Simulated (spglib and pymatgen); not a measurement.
Ti₃Ge structure problem

Space group I-4 (No. 82); a = 10.199 Å, b = 10.199 Å, c = 5.148 Å, α = 90.00°, β = 90.00°, γ = 90.00°

```
atom  site  symmetry       x       y       z
----  ----  --------  ------  ------  ------
Ti      8g         1  0.1071  0.0842  0.2102
Ti      8g         1  0.6445  0.0279  0.0185
Ti      8g         1  0.2833  0.3158  0.2572
Ge      8g         1  0.2085  0.5365  0.0236
```

Task: Which lines does a powder of this crystal give with neutron radiation (λ = 1.5401 Å)?

Result: Simulated powder pattern, neutron, λ = 1.5401 Å (kinematic, ideal powder, no thermal factors, coherent scattering alone; the 30 strongest lines at most, above 1 %, up to 2θ = 90°):

```
2θ (°)  d (Å)  I/Imax (%)          hkl
------  -----  ----------  -----------
12.26   7.212          19        (110)
19.29   4.596          43        (101)
24.66   3.606          46        (220)
26.07   3.414         100  (211)+(121)
27.63   3.225          24  (130)+(310)
31.50   2.837          69        (301)
34.82   2.574          22        (002)
35.16   2.550          14        (400)
36.19   2.479          36  (231)+(321)
40.41   2.230          26  (411)+(141)
47.92   1.896          29  (431)+(501)
51.35   1.777          30  (251)+(521)
57.30   1.606          27  (213)+(123)
57.76   1.594          29  (611)+(161)
58.36   1.579          22  (512)+(152)
60.36   1.532          25        (303)
60.80   1.522          10  (541)+(451)
62.86   1.477          10        (442)
64.32   1.447          34  (352)+(532)
64.53   1.442          33  (170)+(550)
65.97   1.414          22  (640)+(460)
66.21   1.410          24  (413)+(143)
69.45   1.352          13  (721)+(271)
71.81   1.313          12  (433)+(503)
76.81   1.240          13  (462)+(642)
77.63   1.229          16  (811)+(471)
78.89   1.212          11        (224)
79.90   1.199          15  (163)+(613)
80.81   1.188          22  (732)+(372)
82.54   1.167          15  (543)+(453)
```

Coordinates from mp-1189044 of the Materials Project (computed, not measured). Analysis: spglib and pymatgen, 0.01 Å.
